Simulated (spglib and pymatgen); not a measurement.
Simulated powder pattern, Fe Kα, λ = 1.93735 Å (kinematic, ideal powder, no thermal factors, no anomalous dispersion; the 14 strongest lines at most, above 1 %, up to 2θ = 90°):

| 2θ (°) | I/Imax (%) |
|---|---|
| 30.80 | 46 |
| 35.71 | 24 |
| 51.40 | 100 |
| 61.13 | 24 |
| 64.16 | 7.0 |
| 75.65 | 16 |
| 83.87 | 11 |
| 86.58 | 11 |

To which candidate does the pattern belong?
(A) Ti3Os, Fm-3m (No. 225), a = b = c = 6.3179 Å, α = β = γ = 90.00°
(B) Al2Os, I4/mmm (No. 139), a = b = 3.1553 Å, c = 8.3025 Å, α = β = γ = 90.00°
(C) TiAl, P4/mmm (No. 123), a = b = 2.8108 Å, c = 4.0664 Å, α = β = γ = 90.00°
(D) Sb2Os, Pnnm (No. 58), a = 5.9654 Å, b = 6.7235 Å, c = 3.2431 Å, α = β = γ = 90.00°

A, Ti3Os, Fm-3m (No. 225), a = b = c = 6.3179 Å, α = β = γ = 90.00°

Other candidates: Sb2Os, DFT-relaxed, Materials Project mp-2695; Al2Os, DFT-relaxed, Materials Project mp-7188; TiAl, DFT-relaxed, Materials Project mp-1953.

Structure: Materials Project mp-865899, relaxed with DFT. By spglib and pymatgen, symprec 0.01 Å.
